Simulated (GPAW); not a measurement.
Band structure of Mg6ZnCu (P1, 8 atoms in the cell).

```
Mg6ZnCu
1.0
    4.83797     0.00000     0.00000
    0.00000     3.12852     5.17206
    0.00000    -3.12852     5.17206
Mg Zn Cu
6 1 1
Cartesian
  2.38102   1.61893   5.98629
  2.45914  -1.47481   6.01566
  0.03906   1.39739   4.30595
  0.01412  -1.53565   4.22718
  0.06880   0.00737   6.90538
  0.02795   0.03010   1.71808
  2.36906  -0.01993   8.67066
  2.31679  -0.02340   3.54745
```

Computed with PBEsol, GPAW PAW datasets PBEsol (made by gpaw-setup) (plane waves; GPAW 25.7.0).

Settings: mode = pw; ecut = 800 eV; xc = PBEsol; kpts = 3 3 3; mesh shift (steps) = 0 0 0; occupations.name = methfessel-paxton; occupations.width = 0.05 eV; occupations.order = 0; nbands = -16; symmetry.symmorphic = false; symmetry.tolerance = 0.0005; maxiter = 120; bandpath_npoints = 40.

The starting cell comes from a database of computed structures (which also holds hypothetical and non-ambient phases and stackings), without a prior relaxation at this level. Its atoms were displaced at random from the sites of space group no. 38. Spin polarisation is off.

Levels in eV from the Fermi level, bands 39 to 45:
```json
[
 {"point": "Γ", "39": "-1.85", "40": "-1.78", "41": "-1.67", "42": "-1.47", "43": "-0.26", "44": "2.92", "45": "3.19"},
 {"point": "X", "39": "-0.30", "40": "0.01", "41": "0.17", "42": "0.30", "43": "0.52", "44": "0.88", "45": "0.94"},
 {"point": "S", "39": "-0.20", "40": "-0.09", "41": "0.25", "42": "0.55", "43": "1.38", "44": "1.48", "45": "1.88"},
 {"point": "R", "39": "-1.96", "40": "-1.73", "41": "-1.56", "42": "-1.41", "43": "2.65", "44": "2.69", "45": "2.94"},
 {"point": "A", "39": "-2.58", "40": "-2.55", "41": "0.22", "42": "0.64", "43": "1.08", "44": "1.24", "45": "1.65"},
 {"point": "Z", "39": "-1.13", "40": "-1.03", "41": "-0.99", "42": "-0.79", "43": "-0.67", "44": "-0.02", "45": "0.13"},
 {"point": "Y", "39": "-0.26", "40": "0.15", "41": "0.51", "42": "0.70", "43": "1.31", "44": "1.44", "45": "1.66"},
 {"point": "X1", "39": "-0.30", "40": "0.01", "41": "0.17", "42": "0.30", "43": "0.52", "44": "0.88", "45": "0.94"},
 {"point": "A1", "39": "-2.58", "40": "-2.55", "41": "0.22", "42": "0.64", "43": "1.08", "44": "1.24", "45": "1.65"},
 {"point": "T", "39": "-2.11", "40": "-1.98", "41": "-1.92", "42": "-1.51", "43": "2.46", "44": "2.64", "45": "2.87"}
]
```

Bands cross the Fermi level along this path, so the cell is metallic at this level.
